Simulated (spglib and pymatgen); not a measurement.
# V2OF5: a form to analyse

Input:

```
CELL_PARAMETERS angstrom
      5.09076     0.00000     0.00000
     -2.54538     4.40873     0.00000
      0.00000     0.00000    13.25015
ATOMIC_POSITIONS crystal
  V  0.02160 0.68900 0.49800
  V  0.31100 0.33260 0.16467
  V  0.66740 0.97840 0.83133
  V  0.99130 0.63280 0.00650
  V  0.36720 0.35850 0.67317
  V  0.64150 0.00870 0.33983
  O  0.58540 0.64840 0.75000
  O  0.35160 0.93700 0.41667
  O  0.06300 0.41460 0.08333
  F  0.39920 0.04730 0.74700
  F  0.95270 0.35190 0.41367
  F  0.64810 0.60080 0.08033
  F  0.74200 0.73980 0.41660
  F  0.26020 0.00220 0.08327
  F  0.99780 0.25800 0.74993
  F  0.93520 0.93000 0.91930
  F  0.07000 0.00520 0.58597
  F  0.99480 0.06480 0.25263
  F  0.39420 0.67280 0.24800
  F  0.32720 0.72140 0.91467
  F  0.27860 0.60580 0.58133
  F  0.61020 0.28310 0.24790
  F  0.71690 0.32710 0.91457
  F  0.67290 0.38980 0.58123
```

### Question
Find the space group, the conventional cell and the occupied Wyckoff positions.

### Answer
Trigonal, point group 3, Pearson symbol hP24; the primitive cell holds 24 atoms. Sites, in one of the equivalent choices of origin:

Space group P3₂ (No. 145); a = 5.0908 Å, b = 5.0908 Å, c = 13.2501 Å, α = 90.00°, β = 90.00°, γ = 120.00°

| atom | site | symmetry | x | y | z |
|---|---|---|---|---|---|
| V | 3a | 1 | 0.3110 | 0.3326 | 0.1647 |
| V | 3a | 1 | 0.6415 | 0.0087 | 0.3398 |
| O | 3a | 1 | 0.0630 | 0.4146 | 0.0833 |
| F | 3a | 1 | 0.3992 | 0.0473 | 0.7470 |
| F | 3a | 1 | 0.2602 | 0.0022 | 0.0833 |
| F | 3a | 1 | 0.0700 | 0.0052 | 0.5860 |
| F | 3a | 1 | 0.3942 | 0.6728 | 0.2480 |
| F | 3a | 1 | 0.6102 | 0.2831 | 0.2479 |

The structure is the DFT-relaxed one (GGA, GGA+U or r2SCAN) of Materials Project entry mp-1648259. By spglib and pymatgen, symprec 0.01 Å.
